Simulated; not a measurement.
composition Al2Si2O7, cell Al16Si16O56, brought to this temperature after a much hotter stage [in the run: no diffusion was seen (a glass or a viscous melt); mean temperature 2430 K (target 2270 K); density 2.30 g/cm³, volume +4 % from the start cell's; Γ point only, which a denser mesh shifts by 0.0 GPa in pressure and 0.01 eV/Å in forces]. The atoms began on random sites, so units and networks may differ from a laboratory melt's.

Question: Sketch as numbers the mass-weighted velocity spectrum (vibrational or phonon density of states, unit area over THz) that PBE gives.

Answer: 
```
f (THz)  total     Al      O     Si
-------  -----  -----  -----  -----
0.8      0.008  0.002  0.005  0.001
2.8      0.031  0.008  0.019  0.005
4.9      0.046  0.010  0.030  0.006
6.9      0.051  0.011  0.033  0.007
8.9      0.052  0.011  0.035  0.006
11.0     0.048  0.008  0.033  0.007
13.0     0.037  0.006  0.025  0.006
15.1     0.031  0.006  0.018  0.006
17.1     0.032  0.007  0.018  0.007
19.2     0.028  0.005  0.015  0.008
21.2     0.028  0.005  0.014  0.008
23.3     0.018  0.002  0.012  0.004
25.3     0.016  0.002  0.011  0.003
27.3     0.018  0.001  0.013  0.004
29.4     0.017  0.001  0.012  0.004
31.4     0.013  0.001  0.009  0.003
33.5     0.005  0.000  0.004  0.001
35.5     0.003  0.000  0.002  0.001
37.6     0.002  0.000  0.001  0.000
39.6     0.001  0.000  0.001  0.000
41.7     0.001  0.000  0.001  0.000
43.7     0.001  0.000  0.001  0.000
45.7     0.001  0.000  0.000  0.000
47.8     0.001  0.000  0.000  0.000
49.8     0.000  0.000  0.000  0.000
```
Each row is the mean over a bin 2.0 THz wide; the run resolves 0.7 THz. So small a cell holds few wavevectors, so the spectrum is spikier than the bulk's.
